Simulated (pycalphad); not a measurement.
Source of the numbers: pycalphad with the COST 507 light-alloy database (1999); pressure 1 atm. The database dates from 1999; later assessments differ in places, in temperatures and in the compounds included. Kinetics are ignored, which matters at the lower temperatures.

Q: How does the equilibrium phase assembly of Al-0.23Cr (at.%) change on cooling from 1850 K to 500 K?

A: 
```json
[
 {"T (K)": "957.4", "phases above": "LIQUID", "phases below": "AL13CR2 + LIQUID"},
 {"T (K)": "934.8", "phases above": "AL13CR2 + LIQUID", "phases below": "FCC_A1 + LIQUID"},
 {"T (K)": "934.3", "phases above": "FCC_A1 + LIQUID", "phases below": "FCC_A1"},
 {"T (K)": "877.6", "phases above": "FCC_A1", "phases below": "AL13CR2 + FCC_A1"}
]
```
Changes were sought between steps of 50 K, so a narrower field can be missed.

Database names, with the compositions (at.%) that they take in these runs: AL13CR2: Al 87 Cr 13. FCC_A1 is fcc.
